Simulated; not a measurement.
# SiRh in Cmcm

Space group Cmcm (No. 63); a = 3.0642 Å, b = 8.9067 Å, c = 3.9800 Å, α = β = γ = 90.00°

```csv
atom,site,symmetry,x,y,z
Si,4c,m2m,0.0000,0.5892,0.2500
Rh,4c,m2m,0.0000,0.1403,0.7500
```

List all atoms of the conventional cell.

8 atoms, in fractional coordinates:

```csv
atom,x,y,z
Si,0.0000,0.4108,0.7500
Si,0.0000,0.5892,0.2500
Si,0.5000,0.0892,0.2500
Si,0.5000,0.9108,0.7500
Rh,0.0000,0.1403,0.7500
Rh,0.0000,0.8597,0.2500
Rh,0.5000,0.3597,0.2500
Rh,0.5000,0.6403,0.7500
```

Cell and atoms are relaxed ones (PBE, not spin-polarised, no dispersion term). These elements were put into this structure type; it need not be a real phase. By spglib and pymatgen, symprec 0.01 Å.
